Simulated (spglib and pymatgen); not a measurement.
This cell was written in a non-standard basis with a shifted origin.

```yaml
crystal:
  lattice:
    - [2.67173, 5.53922, 0.00000]
    - [-7.86637, 3.29247, 5.68171]
    - [2.49683, -5.53922, 0.00000]
  atoms:
    - { symbol: Cu, position: [0.18353, 0.71272, 0.87454] }
    - { symbol: Dy, position: [0.15565, 0.20080, 0.34137] }
    - { symbol: O, position: [0.16199, 0.73561, 0.58275] }
    - { symbol: O, position: [0.19310, 0.68803, 0.15792] }
    - { symbol: O, position: [0.35204, 0.41741, 0.00643] }
    - { symbol: O, position: [0.60918, 0.13768, 0.99550] }
    - { symbol: O, position: [0.95446, 0.98254, 0.67208] }
    - { symbol: O, position: [0.46672, 0.53008, 0.66803] }
    - { symbol: O, position: [0.87146, 0.87603, 0.03572] }
    - { symbol: O, position: [0.72325, 0.28481, 0.73171] }
    - { symbol: W, position: [0.25245, 0.53994, 0.26311] }
    - { symbol: W, position: [0.08461, 0.87209, 0.45191] }
```

Task: Find the space group, the conventional cell and the occupied Wyckoff positions.

Result: Triclinic, point group 1, Pearson symbol aP12; the primitive cell holds 12 atoms. Sites, in one of the equivalent choices of origin:

Space group P1 (No. 1); a = 5.1686 Å, b = 6.0759 Å, c = 6.1131 Å, α = 108.76°, β = 91.88°, γ = 114.26°

```
atom  site  symmetry       x       y       z
----  ----  --------  ------  ------  ------
Dy      1a         1  0.3609  0.9090  0.2917
Cu      1a         1  0.8769  0.9156  0.8036
W       1a         1  0.6186  0.3987  0.9630
W       1a         1  0.1186  0.4232  0.6309
O       1a         1  0.3407  0.6569  0.5083
O       1a         1  0.3780  0.1588  0.0735
O       1a         1  0.8445  0.1702  0.3757
O       1a         1  0.8776  0.6452  0.2286
O       1a         1  0.8324  0.2087  0.8265
O       1a         1  0.3427  0.2227  0.6210
O       1a         1  0.4015  0.6057  0.9670
O       1a         1  0.9111  0.6171  0.7790
```

The structure is the DFT-relaxed one (GGA, GGA+U or r2SCAN) of Materials Project entry mp-1181628. Worked out with spglib and pymatgen to 0.01 Å.
